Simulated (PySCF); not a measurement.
Br3Si, multiplicity 2. Atoms are numbered in the order given.

```xyz
4

Si     0.0000     0.0000     0.6383
Br     1.8271     1.0549    -0.0851
Br    -1.8271     1.0549    -0.0851
Br     0.0000    -2.1098    -0.0851
```
Charge 0, spin multiplicity 2.

Geometry optimised at r2SCAN-D4/def2-SVP.

Method: PBE/def2-TZVP (PySCF).

Gas-phase values at a fixed geometry.

Computed frontier levels, dipole moment and polarisability:
| Quantity | Value |
|---|---|
| α spin, highest occupied and lowest empty level | -5.80 and -1.97 eV |
| β spin, highest occupied and lowest empty level | -7.34 and -4.52 eV |
| dipole moment | 0.33 D |
| quadrupole, principal values (traceless, Buckingham form, about the centre of nuclear charge) | -0.20, -0.20, 0.40 D·Å |
| mean static polarisability | 89.7 bohr³ (13.29 Å³) |
| polarisability, principal values | 63.7, 102.7, 102.7 bohr³ |
| ⟨S²⟩ | 0.752 (pure state 0.75) |
